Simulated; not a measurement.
Al(H)2(iPr) (C3H9Al), SMILES C[CH](C)[AlH2].

Coordinates come from a ωB97X-D3(BJ)/def2-SVP optimisation. The structure was generated by enumeration; whether it is a known compound was not checked.

Two levels are set side by side: PBE/def2-SVPD and PBE0/def2-SVPD. Energy differences of separate SCF runs at the same geometry; the states with an electron removed or added have multiplicity 2 and 2. Differences are taken from unrounded values.

```csv
quantity,PBE
vertical ionisation energy (eV),8.98
vertical singlet–triplet gap (eV),3.90
```

Question: These are the PBE values. What does PBE0 give? (An estimate is asked for; the answer gives what the named calculation found.)

Answer: 
| quantity | PBE0 | PBE minus PBE0 |
|---|---|---|
| vertical ionisation energy (eV) | 9.20 | -0.22 |
| vertical singlet–triplet gap (eV) | 4.16 | -0.27 |
